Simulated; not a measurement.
Input file for the program: R-PBE/def2-TZVPPD on C3H6 (SMILES C=CC) with ghost functions, monomers drawn apart or pushed together. Files ending in .json are basis or fitting sets from the Basis Set Exchange.

Input for the program:
```yaml
crystal:
  periodic: [false, false, false]
  atoms:
    - {symbol: C, position_ang: [0.97084651, -0.88013012, 3.20025373]}
    - {symbol: C, position_ang: [0.39418020, 0.31452840, 3.24131647]}
    - {symbol: C, position_ang: [-1.07318511, 0.55804792, 3.38969395]}
    - {symbol: H, position_ang: [0.38969060, -1.79267358, 3.27533017]}
    - {symbol: H, position_ang: [2.04178207, -0.99057425, 3.08876823]}
    - {symbol: H, position_ang: [1.01781281, 1.20040893, 3.15702086]}
    - {symbol: H, position_ang: [-1.45873072, 1.12847791, 2.54016190]}
    - {symbol: H, position_ang: [-1.62881725, -0.37838037, 3.45641566]}
    - {symbol: H, position_ang: [-1.28332929, 1.14697943, 4.28704245]}
basis:
  gaussian:
    orbitals: def2-TZVPPD.json
    ghost_atoms:
      - {symbol: P, position_ang: [0.07020666, 0.08265394, 0.12188907]}
      - {symbol: H, position_ang: [-0.71456912, -0.96664229, 0.66022884]}
      - {symbol: H, position_ang: [-0.17766690, -0.29773530, -1.22451767]}
      - {symbol: H, position_ang: [1.27750538, -0.65327445, 0.20408377]}
hamiltonian:
  xc: {name: PBE}
scf: {lower_state_search: off}
```

### Question
Predict the final total energy.

### Answer
-117.7790 hartree.

### Question
How many basis functions does it have, and what does it roughly cost on one machine?

### Answer
312 functions; very roughly 5 core-seconds.
